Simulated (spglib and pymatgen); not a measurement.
Simulated powder pattern, Cu Kα, λ = 1.54184 Å (kinematic, ideal powder, no thermal factors, no anomalous dispersion; the 14 strongest lines at most, above 1 %, up to 2θ = 90°):

| 2θ (°) | I/Imax (%) |
|---|---|
| 20.56 | 3.0 |
| 36.00 | 100 |
| 37.59 | 81 |
| 41.81 | 2.3 |
| 48.32 | 29 |
| 53.03 | 51 |
| 56.34 | 1.1 |
| 64.73 | 27 |
| 64.91 | 11 |
| 65.77 | 32 |
| 76.35 | 11 |
| 76.52 | 18 |
| 84.72 | 2.6 |
| 88.38 | 10 |

Q: Pick the candidate that matches the pattern.
A) TiO, P-62m (No. 189), a = b = 4.9891 Å, c = 2.8733 Å, α = β = 90.00°, γ = 120.00°
B) TiB2, P6/mmm (No. 191), a = b = 3.0259 Å, c = 3.2288 Å, α = β = 90.00°, γ = 120.00°
C) TiO2, P2₁/c (No. 14), a = 4.8127 Å, b = 4.8719 Å, c = 5.0410 Å, α = γ = 90.00°, β = 99.86°
D) TiO2, P4₂/mnm (No. 136), a = b = 4.5998 Å, c = 2.9592 Å, α = β = γ = 90.00°

A: A, TiO, P-62m (No. 189), a = b = 4.9891 Å, c = 2.8733 Å, α = β = 90.00°, γ = 120.00°

Other candidates: TiO2, DFT-relaxed, Materials Project mp-430; TiB2, DFT-relaxed, Materials Project mp-1145; TiO2, DFT-relaxed, Materials Project mp-2657.

The structure is the DFT-relaxed one (GGA, GGA+U or r2SCAN) of Materials Project entry mp-1071163. (spglib and pymatgen; tolerance 0.01 Å.)
